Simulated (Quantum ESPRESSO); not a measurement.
Troubleshooting Quantum ESPRESSO: a failed run on Ga (I4_1/amd, 2 atoms in the cell). The aim is a self-consistent single point with DFT, PBE, plane waves, PseudoDojo standard norm-conserving (PBE) pseudopotentials.

Cell that was meant: a = 4.0771 Å, b = 4.0771 Å, c = 4.0771 Å, α = 97.44°, β = 97.44°, γ = 137.81°.

Part of the input:

```fortran
/
&SYSTEM
 ibrav = 0
 nat = 3
 ntyp = 1
 ecutwfc = 80
 occupations = 'smearing'
```

Output (repeated stretches shortened):

```
     This program is part of the open-source Quantum ESPRESSO suite
     for quantum simulation of materials; please cite

 %%%%%%%%%%%%%%%%%%%%%%%%%%%%%%%%%%%%%%%%%%%%%%%%%%%%%%%%%%%%%%%%%%%%%%%%%%%%%%
     Error in routine read_cards (3):
     wrong number of columns in ATOMIC_POSITIONS
 %%%%%%%%%%%%%%%%%%%%%%%%%%%%%%%%%%%%%%%%%%%%%%%%%%%%%%%%%%%%%%%%%%%%%%%%%%%%%%

     stopping ...
```

### Question
From the messages shown, name the fault and mend the input.

### Answer
The fault is an atom count that does not match the list of atoms; here the program stops on it instead of giving results. To fix it, make the count match the list. The program stopped before any SCF iteration.

An input that runs soundly differs in these lines (not the only fix; some lines may just follow from the change or write a value another way):
```diff
- nat = 3
+ nat = 2
```

With that input, the run converged in 8 iterations: free energy E − TS -4161.7053 eV; Fermi level (on the code's own zero) 9.11 eV; pressure -2.84 GPa (DFT, PBE, plane waves, PseudoDojo standard norm-conserving (PBE) pseudopotentials).

On the sound input: the starting cell was generated: these elements placed on a structure prototype, without a prior relaxation; it need not be a known phase or ordering of this composition. Its lattice was rescaled by a random factor within 2.5 % of one.
